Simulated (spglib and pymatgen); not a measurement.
**Tm$_{6}$Al$_{7}$Cu$_{16}$: one structure**

Input:

```xyz
29
Lattice="0.0000 6.0677 6.0677 6.0677 0.0000 6.0677 6.0677 6.0677 0.0000" Properties=species:S:1:pos:R:3 pbc="T T T"
Tm     3.4920     6.0677     6.0677
Tm     8.6435     6.0677     6.0677
Tm     6.0677     3.4920     6.0677
Tm     6.0677     8.6435     6.0677
Tm     6.0677     6.0677     3.4920
Tm     6.0677     6.0677     8.6435
Al     0.0000     3.0339     3.0339
Al     3.0339     6.0677     3.0339
Al     6.0677     3.0339     3.0339
Al     3.0339     0.0000     3.0339
Al     3.0339     3.0339     6.0677
Al     3.0339     3.0339     0.0000
Al     0.0000     0.0000     0.0000
Cu     3.9654     3.9654     3.9654
Cu     8.1701     8.1701     8.1701
Cu     8.1701    10.0331    10.0331
Cu     3.9654     2.1024     2.1024
Cu     2.1024     2.1024     3.9654
Cu    10.0331    10.0331     8.1701
Cu    10.0331     8.1701    10.0331
Cu     2.1024     3.9654     2.1024
Cu     1.4786     1.4786     1.4786
Cu    10.6569    10.6569    10.6569
Cu    10.6569     7.5463     7.5463
Cu     1.4786     4.5892     4.5892
Cu     4.5892     4.5892     1.4786
Cu     7.5463     7.5463    10.6569
Cu     7.5463    10.6569     7.5463
Cu     4.5892     1.4786     4.5892
```

Question: What is the symmetry of this crystal? Give space group, standard cell and sites.

Answer: Cubic, point group m-3m, Pearson symbol cF116; the primitive cell holds 29 atoms. Sites, in one of the equivalent choices of origin:

Space group Fm-3m (No. 225); a = b = c = 12.135 Å, α = β = γ = 90.00°

```
atom  site  symmetry       x       y       z
----  ----  --------  ------  ------  ------
Tm     24e      4m.m  0.0000  0.0000  0.2877
Al     24d      m.mm  0.0000  0.2500  0.2500
Al      4a      m-3m  0.0000  0.0000  0.0000
Cu     32f       .3m  0.3268  0.3268  0.3268
Cu     32f       .3m  0.1218  0.1218  0.1218
```

The structure is the DFT-relaxed one (GGA, GGA+U or r2SCAN) of Materials Project entry mp-980195. Analysis: spglib and pymatgen, 0.01 Å.
